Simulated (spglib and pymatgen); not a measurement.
**Dy(GePt)₂: one structure**

Space group I4/mmm (No. 139); a = b = 4.386 Å, c = 9.861 Å, α = β = γ = 90.00°

```tsv
atom	site	symmetry	x	y	z
Dy	2a	4/mmm	0.0000	0.0000	0.0000
Ge	4e	4mm	0.0000	0.0000	0.3756
Pt	4d	-4m2	0.0000	0.5000	0.2500
```

List the strongest reflections for Cu Kα radiation (λ = 1.54184 Å).

Simulated powder pattern, Cu Kα, λ = 1.54184 Å (kinematic, ideal powder, no thermal factors, no anomalous dispersion; the 30 strongest lines at most, above 1 %, up to 2θ = 90°):

```json
[
 {"2θ (°)": "17.99", "d (Å)": "4.930", "I/Imax (%)": "20", "hkl": "(002)"},
 {"2θ (°)": "22.18", "d (Å)": "4.007", "I/Imax (%)": "2.6", "hkl": "(101)"},
 {"2θ (°)": "28.79", "d (Å)": "3.101", "I/Imax (%)": "1.5", "hkl": "(110)"},
 {"2θ (°)": "34.09", "d (Å)": "2.630", "I/Imax (%)": "23", "hkl": "(103)"},
 {"2θ (°)": "34.16", "d (Å)": "2.625", "I/Imax (%)": "100", "hkl": "(112)"},
 {"2θ (°)": "36.45", "d (Å)": "2.465", "I/Imax (%)": "11", "hkl": "(004)"},
 {"2θ (°)": "41.17", "d (Å)": "2.193", "I/Imax (%)": "49", "hkl": "(200)"},
 {"2θ (°)": "45.26", "d (Å)": "2.004", "I/Imax (%)": "7.8", "hkl": "(202)"},
 {"2θ (°)": "47.09", "d (Å)": "1.930", "I/Imax (%)": "19", "hkl": "(114)"},
 {"2θ (°)": "50.76", "d (Å)": "1.799", "I/Imax (%)": "7.8", "hkl": "(105)"},
 {"2θ (°)": "54.48", "d (Å)": "1.684", "I/Imax (%)": "12", "hkl": "(213)"},
 {"2θ (°)": "55.95", "d (Å)": "1.643", "I/Imax (%)": "1.1", "hkl": "(006)"},
 {"2θ (°)": "56.14", "d (Å)": "1.638", "I/Imax (%)": "13", "hkl": "(204)"},
 {"2θ (°)": "59.63", "d (Å)": "1.551", "I/Imax (%)": "16", "hkl": "(220)"},
 {"2θ (°)": "62.82", "d (Å)": "1.479", "I/Imax (%)": "3.0", "hkl": "(222)"},
 {"2θ (°)": "64.13", "d (Å)": "1.452", "I/Imax (%)": "16", "hkl": "(116)"},
 {"2θ (°)": "67.33", "d (Å)": "1.391", "I/Imax (%)": "6.6", "hkl": "(215)"},
 {"2θ (°)": "70.50", "d (Å)": "1.336", "I/Imax (%)": "2.8", "hkl": "(303)"},
 {"2θ (°)": "70.54", "d (Å)": "1.335", "I/Imax (%)": "25", "hkl": "(312)"},
 {"2θ (°)": "71.78", "d (Å)": "1.315", "I/Imax (%)": "2.2", "hkl": "(206)"},
 {"2θ (°)": "71.94", "d (Å)": "1.313", "I/Imax (%)": "6.5", "hkl": "(224)"},
 {"2θ (°)": "77.43", "d (Å)": "1.233", "I/Imax (%)": "3.9", "hkl": "(008)"},
 {"2θ (°)": "79.26", "d (Å)": "1.209", "I/Imax (%)": "8.6", "hkl": "(314)"},
 {"2θ (°)": "82.06", "d (Å)": "1.174", "I/Imax (%)": "1.9", "hkl": "(305)"},
 {"2θ (°)": "85.03", "d (Å)": "1.141", "I/Imax (%)": "3.4", "hkl": "(323)"},
 {"2θ (°)": "86.24", "d (Å)": "1.128", "I/Imax (%)": "1.4", "hkl": "(226)"},
 {"2θ (°)": "89.36", "d (Å)": "1.096", "I/Imax (%)": "5.6", "hkl": "(400)"}
]
```

The structure is the DFT-relaxed one (GGA, GGA+U or r2SCAN) of Materials Project entry mp-20137. Analysis: spglib and pymatgen, 0.01 Å.
